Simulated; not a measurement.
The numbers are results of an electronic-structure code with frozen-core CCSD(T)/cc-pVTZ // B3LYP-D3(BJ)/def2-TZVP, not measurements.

Input for the program:
```yaml
crystal:
  periodic: [false, false, false]
  atoms:
    - { symbol: Si, position_ang: [-2.085209, -0.389539, 0.142916] }
    - { symbol: Ga, position_ang: [0.10358, -1.074148, -0.768775] }
    - { symbol: Si, position_ang: [2.157845, 0.191018, -0.249187] }
    - { symbol: H, position_ang: [-3.216181, -0.997355, -0.601045] }
    - { symbol: H, position_ang: [-2.15889, -0.864369, 1.551703] }
    - { symbol: H, position_ang: [-2.275731, 1.08603, 0.141669] }
    - { symbol: H, position_ang: [2.18547, 1.390201, -1.130575] }
    - { symbol: H, position_ang: [3.384622, -0.599146, -0.518828] }
    - { symbol: H, position_ang: [2.212057, 0.654328, 1.163604] }
basis:
  gaussian: { orbitals: cc-pVTZ }
correlation:
  method: ccsd_t
magnetization:
  spin_polarized: true
  initial_magnetization: 1
```

Output:

```
Functional definition: HF
1150 factors; integrals over basis functions are off by at most 1.1e-3 eV
mean field evaluation 1: about -68152.6105 eV, gradient 1.1e1 eV
mean field evaluation 2: about -68152.6135 eV, gradient 1.1e1 eV
mean field evaluation 4: about -68154.6297 eV, gradient 2.1e0 eV
mean field evaluation 8: about -68154.6877 eV, gradient 4.4e-3 eV
mean field evaluation 16: about -68154.6803 eV, gradient 2.7e-1 eV
mean field evaluation 32: about -68153.4213 eV, gradient 8.7e-3 eV
mean field evaluation 64: about -68151.5593 eV, gradient 1.8e-2 eV
mean field evaluation 96: about -68151.6106 eV, gradient 7.3e-4 eV
mean field -68154.68770041 eV, -2504.6385760835 hartree, gradient 6.6e-6 eV, S^2 0.761518; 5 other end points of the search recorded, 0 dependent functions left out
determinant -68154.68770041 eV, -2504.6385760835 hartree, with singles and doubles -68167.02898535 eV, -2505.0921099397 hartree
determinant -68153.42133323 eV, -2504.5920379479 hartree, with singles and doubles -68165.86168261 eV, -2505.0492123555 hartree
determinant -68151.61064441 eV, -2504.5254963612 hartree, with singles and doubles -68163.66752519 eV, -2504.9685785573 hartree
determinant -68151.55931711 eV, -2504.5236101179 hartree, with singles and doubles -68163.69189050 eV, -2504.9694739662 hartree
19 core orbitals not correlated
reference -68154.68770041 eV, -2504.6385760835 hartree; 14, 13 occupied and 162, 163 virtual orbitals, 1150 factors
second order -10.56170115 eV of doubles, -0.00000000 eV of singles
cycle   1  -12.08738004 eV  change   -7.8e-1 eV  update   2.7e-2
cycle   2  -12.10520913 eV  change   -1.8e-2 eV  update   6.7e-3
cycle   3  -12.10747889 eV  change   -2.3e-3 eV  update   2.7e-3
cycle   4  -12.10983095 eV  change   -2.4e-3 eV  update   9.8e-4
cycle   5  -12.10984036 eV  change   -9.4e-6 eV  update   4.4e-4
cycle   6  -12.11016435 eV  change   -3.2e-4 eV  update   1.6e-4
cycle   7  -12.11015388 eV  change    1.0e-5 eV  update   6.0e-5
cycle   8  -12.11015466 eV  change   -7.8e-7 eV  update   2.3e-5
perturbative correction -0.50108403 eV, -0.0184144985 hartree
Total energy: -68167.29893910 eV, -2505.1020305573 hartree
```

Cost: about 5 core-minutes (a rough figure).
